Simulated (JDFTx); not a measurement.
An input for JDFTx (a modified build) (ScAu2(001), CANDLE, water, 0.5 M NaCl; bohr, hartree) and the course of its log:

```
lattice \
  6.6975484336 0.0000000000 0.0000000000 \
  0.0000000000 6.6975484336 0.0000000000 \
  0.0000000000 0.0000000000 55.1800028391
coords-type Lattice
ion Au 0.0000000000 0.0000000000 -0.1764088840 0
ion Au 0.5000000000 0.5000000000 -0.1241736510 0
ion Au 0.5000000000 0.5000000000 -0.0261176160 0
ion Au 0.0000000000 0.0000000000 0.0261176160 0
ion Au 0.0000000000 0.0000000000 0.1241736510 0
ion Au 0.5000000000 0.5000000000 0.1764088840 0
ion Sc 0.5000000000 0.5000000000 -0.2196439701 0
ion Sc 0.0000000000 0.0000000000 -0.0751456340 0
ion Sc 0.5000000000 0.5000000000 0.0751456340 0
ion Sc 0.0000000000 0.0000000000 0.2196439701 0
ion-species pseudo/au_pbe_v1.upf
ion-species pseudo/sc_pbe_v1.upf
elec-cutoff 20 100
elec-ex-corr gga-PBE
coulomb-interaction Slab 001
coulomb-truncation-embed 0 0 0
kpoint-folding 6 6 1
elec-smearing Fermi 0.01
elec-n-bands 72
target-mu -0.069456
electronic-scf nIterations 100 energyDiffThreshold 1e-07
fluid LinearPCM
pcm-variant CANDLE
fluid-solvent H2O
fluid-cation Na+ 0.5
fluid-anion Cl- 0.5
fluid-minimize nIterations 400 knormThreshold 1e-12
wavefunction read f0.wfns
elec-initial-eigenvals f0.eigenvals
elec-initial-fillings read f0.fillings
fluid-initial-state f0.fluidState
dump-name f0_u0.$VAR
dump End State Ecomponents EigStats BandEigs Forces ElecDensity IonicPositions Fillings Kpoints Dtot FluidDebug BoundCharge FluidDensity
```

```
[one cycle in 5 is shown, and the last three; fluid-solver lines are left out]
	FillingsUpdate:  mu: -0.069456000  nElectrons: 114.603760
SCF: Cycle:  0   G: -384.535535681507668   dG: +3.443e+00   |Residual|: 2.359e-01   |deigs|: 1.618e-08
	FillingsUpdate:  mu: -0.069456000  nElectrons: 114.028124
SCF: Cycle:  5   G: -385.616455866962951   dG: +2.128e+00   |Residual|: 2.156e-01   |deigs|: 1.299e-02
	FillingsUpdate:  mu: -0.069456000  nElectrons: 125.557580
SCF: Cycle: 10   G: -338.568490179664025   dG: -3.127e+01   |Residual|: 9.305e-01   |deigs|: 8.745e-03
	FillingsUpdate:  mu: -0.069456000  nElectrons: 135.614485
SCF: Cycle: 15   G: -233.326236629257266   dG: +1.168e+02   |Residual|: 1.651e+00   |deigs|: 2.796e-02
	FillingsUpdate:  mu: -0.069456000  nElectrons: 140.574800
SCF: Cycle: 20   G: -146.259647122037507   dG: -1.171e+01   |Residual|: 1.945e+00   |deigs|: 5.079e-03
	FillingsUpdate:  mu: -0.069456000  nElectrons: 130.478303
SCF: Cycle: 25   G: -287.707808083573070   dG: -4.448e+01   |Residual|: 1.249e+00   |deigs|: 9.626e-03
	FillingsUpdate:  mu: -0.069456000  nElectrons: 106.206445
SCF: Cycle: 30   G: -383.706467956375036   dG: -8.364e+00   |Residual|: 1.516e-01   |deigs|: 2.083e-02
	FillingsUpdate:  mu: -0.069456000  nElectrons: 122.295744
SCF: Cycle: 35   G: -358.196403296739618   dG: +2.970e+01   |Residual|: 7.880e-01   |deigs|: 4.223e-02
	FillingsUpdate:  mu: -0.069456000  nElectrons: 112.905331
SCF: Cycle: 40   G: -386.045083462284254   dG: +5.091e-01   |Residual|: 1.961e-01   |deigs|: 2.571e-03
	FillingsUpdate:  mu: -0.069456000  nElectrons: 110.550979
SCF: Cycle: 45   G: -387.928260381188352   dG: +1.872e-02   |Residual|: 8.147e-02   |deigs|: 6.001e-03
	FillingsUpdate:  mu: -0.069456000  nElectrons: 110.326773
SCF: Cycle: 50   G: -387.964555858250947   dG: -1.074e-02   |Residual|: 2.711e-02   |deigs|: 8.221e-04
	FillingsUpdate:  mu: -0.069456000  nElectrons: 109.570469
SCF: Cycle: 55   G: -387.953389140591810   dG: +4.099e-03   |Residual|: 1.000e-02   |deigs|: 4.039e-03
	FillingsUpdate:  mu: -0.069456000  nElectrons: 109.497967
SCF: Cycle: 60   G: -387.958803268289103   dG: -3.690e-03   |Residual|: 7.800e-03   |deigs|: 1.846e-04
	FillingsUpdate:  mu: -0.069456000  nElectrons: 109.836139
SCF: Cycle: 65   G: -387.969324235423812   dG: -3.851e-02   |Residual|: 6.486e-03   |deigs|: 3.748e-03
	FillingsUpdate:  mu: -0.069456000  nElectrons: 109.828751
SCF: Cycle: 70   G: -387.969575357345150   dG: -1.483e-03   |Residual|: 6.614e-03   |deigs|: 2.878e-04
	FillingsUpdate:  mu: -0.069456000  nElectrons: 109.856076
SCF: Cycle: 75   G: -387.965591523441731   dG: -1.986e-03   |Residual|: 7.523e-03   |deigs|: 2.314e-04
	FillingsUpdate:  mu: -0.069456000  nElectrons: 109.717013
SCF: Cycle: 80   G: -387.973587609146591   dG: -3.240e-02   |Residual|: 3.840e-03   |deigs|: 2.338e-03
	FillingsUpdate:  mu: -0.069456000  nElectrons: 108.311461
SCF: Cycle: 85   G: -386.827617480372453   dG: +2.378e-01   |Residual|: 6.614e-02   |deigs|: 1.463e-03
	FillingsUpdate:  mu: -0.069456000  nElectrons: 108.278421
SCF: Cycle: 90   G: -387.429325141745949   dG: +5.390e-01   |Residual|: 5.089e-02   |deigs|: 1.098e-02
	FillingsUpdate:  mu: -0.069456000  nElectrons: 109.605915
SCF: Cycle: 95   G: -387.970975377283764   dG: -1.059e-01   |Residual|: 3.675e-03   |deigs|: 3.783e-03
	FillingsUpdate:  mu: -0.069456000  nElectrons: 108.442514
SCF: Cycle: 97   G: -386.874120769660806   dG: +3.923e-01   |Residual|: 6.578e-02   |deigs|: 2.543e-03
	FillingsUpdate:  mu: -0.069456000  nElectrons: 108.550870
SCF: Cycle: 98   G: -387.119698991486359   dG: -2.456e-01   |Residual|: 5.851e-02   |deigs|: 1.565e-03
	FillingsUpdate:  mu: -0.069456000  nElectrons: 109.061130
SCF: Cycle: 99   G: -387.656212743033791   dG: -5.365e-01   |Residual|: 3.662e-02   |deigs|: 4.386e-03
SCF: None of the convergence criteria satisfied after 100 iterations.
IonicMinimize: Iter:   0  G: -387.656212743033791  |grad|_K:  0.000e+00
IonicMinimize: Converged (|grad|_K<1.000000e-04).
```

This run gave no converged result. The electronic loop ended without meeting its threshold, so the last energy, electron count and forces aren't results.
